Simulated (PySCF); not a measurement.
Gas-phase reaction: 4 GaH3 + N2 + 2 F = 2 GaH3.NH3 + 2 GaF

Energies from PySCF, thermal terms from the rigid-rotor harmonic-oscillator model, ideal gas at 1 bar. † marks an energy on the PBE0/def2-TZVP geometry and frequencies; other levels use their own. CCSD(T) freezes the core. 6-31G* has spherical d functions here. Open shells (unrestricted): F (multiplicity 2, electronic degeneracy 6); the rest are closed-shell singlets. Spin-orbit splitting is ignored; it lowers the true energy and changes the entropy of F. B3LYP is the form with VWN-RPA correlation. Ga: all electrons, no relativistic terms. Adducts (GaH3.NH3) have no counterpoise correction, and HF, PBE, BLYP, B3LYP and PBE0 lack dispersion. GaH3, GaH3.NH3: computed as isolated molecules; such fragments, hydroxides, amides, oligomers or adducts are transient or little studied in the gas. CCSD(T) isn't extrapolated to the basis-set limit; its ΔH°(298 K) is -1069.6 kJ in def2-SVP and -1117.9 kJ in def2-TZVPP. The harmonic model lacks anharmonicity and excited electronic states, which grow with temperature; levels with a mode under 35 cm⁻¹ are left out. Soft modes under 120 cm⁻¹ make the harmonic entropy rough for GaH3.NH3.

ΔH° and ΔS° at 298 K: B3LYP/6-31G* -1170 kJ, -363 J/K; B3LYP/def2-TZVP† -1153 kJ, -363 J/K; BLYP/def2-TZVP† -1173 kJ, -363 J/K; CCSD(T)/def2-TZVPP† -1118 kJ, -363 J/K; HF/def2-TZVP† -799 kJ, -363 J/K.

Q: With the heat capacities included, give log10 K (1 bar) at 500, 1000, 1400, 1600, 2000 K from B3LYP/6-31G*, B3LYP/def2-TZVP†, BLYP/def2-TZVP†, CCSD(T)/def2-TZVPP†, HF/def2-TZVP†.

A: 
```
T (K)  B3LYP/6-31G*  B3LYP/def2-TZVP†  BLYP/def2-TZVP†  CCSD(T)/def2-TZVPP†  HF/def2-TZVP†
-----  ------------  ----------------  ---------------  -------------------  -------------
500           103.1             101.5            103.5                 97.7           64.4
1000           41.9              41.1             42.1                 39.2           22.5
1400           24.3              23.8             24.5                 22.5           10.6
1600           18.9              18.4             19.1                 17.3            6.9
2000           11.2              10.9             11.4                 10.0            1.7
```
